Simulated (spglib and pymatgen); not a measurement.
Simulated powder pattern, Co Kα, λ = 1.79026 Å (kinematic, ideal powder, no thermal factors, no anomalous dispersion; the 14 strongest lines at most, above 1 %, up to 2θ = 90°):

| 2θ (°) | I/Imax (%) |
|---|---|
| 16.17 | 2.5 |
| 28.20 | 5.4 |
| 40.31 | 3.4 |
| 43.70 | 2.2 |
| 49.92 | 100 |
| 55.62 | 5.6 |
| 58.32 | 4.8 |
| 60.95 | 1.8 |
| 70.90 | 1.1 |
| 73.28 | 8.8 |
| 75.64 | 2.0 |
| 84.85 | 3.2 |
| 87.12 | 5.9 |
| 89.39 | 3.8 |

### Question
To which candidate does the pattern belong?
(A) ZnS, P3m1 (No. 156), a = b = 3.8077 Å, c = 43.5985 Å, α = β = 90.00°, γ = 120.00°
(B) Ge4Rh, P3₁21 (No. 152), a = b = 6.2159 Å, c = 7.8250 Å, α = β = 90.00°, γ = 120.00°
(C) ZnS, P3m1 (No. 156), a = b = 3.8087 Å, c = 43.5887 Å, α = β = 90.00°, γ = 120.00°
(D) Zn11Rh2, I-43m (No. 217), a = b = c = 8.9993 Å, α = β = γ = 90.00°

### Answer
D, Zn11Rh2, I-43m (No. 217), a = b = c = 8.9993 Å, α = β = γ = 90.00°

Other candidates: Ge4Rh, DFT-relaxed, Materials Project mp-1104286; ZnS, DFT-relaxed, Materials Project mp-556815; ZnS, DFT-relaxed, Materials Project mp-556161.

Coordinates from mp-13448 of the Materials Project (computed, not measured). Worked out with spglib and pymatgen to 0.01 Å.
